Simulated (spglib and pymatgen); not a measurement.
**MnBr2: one structure**

```
CELL_PARAMETERS angstrom
      3.87142     0.00000     0.00000
     -1.93571     3.35275     0.00000
      0.00000     0.00000     6.48343
ATOMIC_POSITIONS crystal
  Mn 0.00000 0.00000 0.00000
  Br 0.33333 0.66667 0.23213
  Br 0.66667 0.33333 0.76787
```

Task: Give the reciprocal lattice vectors (with 2π) and the volume of the Brillouin zone.

Result: rows in 1/Å:
```
1.6230  0.9370  0.0000
0.0000  1.8740  0.0000
0.0000  0.0000  0.9691
```

Zone volume 2.948 Å⁻³.

Task: How many irreducible k-points remain of a Γ-centred 7×7×4 mesh, with time reversal?

Result: 28 of 196.

Task: Give a standard band path and its points in this reciprocal basis.

Result: One answer among several that fit: the path of Hinuma et al. (seekpath, lattice type hP2): Γ–M, M–K, K–Γ, Γ–A, A–L, L–H, H–A, L–M, H–K.

```json
[
 {"point": "Γ", "k1": "0.0000", "k2": "0.0000", "k3": "0.0000"},
 {"point": "M", "k1": "0.5000", "k2": "0.0000", "k3": "0.0000"},
 {"point": "K", "k1": "0.3333", "k2": "0.3333", "k3": "0.0000"},
 {"point": "A", "k1": "0.0000", "k2": "0.0000", "k3": "0.5000"},
 {"point": "L", "k1": "0.5000", "k2": "0.0000", "k3": "0.5000"},
 {"point": "H", "k1": "0.3333", "k2": "0.3333", "k3": "0.5000"}
]
```

The structure is the DFT-relaxed one (GGA, GGA+U or r2SCAN) of Materials Project entry mp-28306. (spglib and pymatgen; tolerance 0.01 Å.)
